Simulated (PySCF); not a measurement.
Gas-phase reaction: Sn2O2 + 4 HO2 = 2 Sn(OH)2 + 6 O

Method: PySCF energies (xtb for GFN2) plus ideal-gas RRHO corrections (1 bar). † marks an energy on the PBE0/def2-TZVP geometry and frequencies; other levels use their own. CCSD(T) freezes the core. Open shells (unrestricted): HO2 (multiplicity 2), O (multiplicity 3, electronic degeneracy 9); the rest are closed-shell singlets. GFN2 has no spin-polarisation term. Spin-orbit splitting is ignored; it lowers the true energy and changes the entropy of O. Sn: scalar-relativistic def2 core potential, no spin-orbit coupling. Sn2O2, Sn(OH)2: computed as isolated molecules; such fragments, hydroxides, amides, oligomers or adducts are transient or little studied in the gas. CCSD(T) isn't extrapolated to the basis-set limit; its ΔH°(298 K) is 761.8 kJ in def2-SVP and 833.6 kJ in def2-TZVPP. The harmonic model lacks anharmonicity and excited electronic states, which grow with temperature; levels with a mode under 35 cm⁻¹ are left out. Internal rotation in Sn(OH)2 is treated as a harmonic vibration of one conformer, which makes the entropy rough. Warning, large T1 diagnostic: Sn2O2 (CCSD(T)/def2-TZVPP†).

ΔH° and ΔS° at 298 K: BLYP/def2-TZVP† 1120 kJ, 332 J/K; CCSD(T)/def2-SVP† 762 kJ, 332 J/K; CCSD(T)/def2-TZVPP† 834 kJ, 332 J/K; GFN2-xTB 2650 kJ, 341 J/K.

Task: With the heat capacities included, give log10 K (1 bar) at 500, 1400, 1600, 2000, 2500 K from BLYP/def2-TZVP†, CCSD(T)/def2-SVP†, CCSD(T)/def2-TZVPP†, GFN2-xTB.

Result: 
```tsv
T (K)	BLYP/def2-TZVP†	CCSD(T)/def2-SVP†	CCSD(T)/def2-TZVPP†	GFN2-xTB
500	-99.3	-61.9	-69.4	-258.6
1400	-22.3	-8.9	-11.6	-78.8
1600	-16.8	-5.2	-7.5	-66.2
2000	-9.1	0.2	-1.7	-48.5
2500	-2.9	4.6	3.1	-34.3
```
